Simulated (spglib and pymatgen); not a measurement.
Gd(SiAu)2 in I4/mmm

Space group I4/mmm (No. 139); a = 4.271 Å, b = 4.271 Å, c = 10.177 Å, α = 90.00°, β = 90.00°, γ = 90.00°

```tsv
atom	site	symmetry	x	y	z
Gd	2a	4/mmm	0.0000	0.0000	0.0000
Si	4e	4mm	0.0000	0.0000	0.3871
Au	4d	-4m2	0.0000	0.5000	0.2500
```

Decompose the zone-centre vibrations into irreducible representations and say which are IR or Raman active.

Point group 4/mmm, 5 atoms in the primitive cell, 15 modes. Γ = A1g + B1g + 2Eg + 3A2u + 3Eu. Acoustic: A2u + Eu. IR active: 2A2u + 2Eu. Raman active: A1g + B1g + 2Eg. Silent: none. (Labels as in phonopy's character tables, standard setting.)

Structure: Materials Project mp-22615, relaxed with DFT. Worked out with spglib and pymatgen to 0.01 Å.
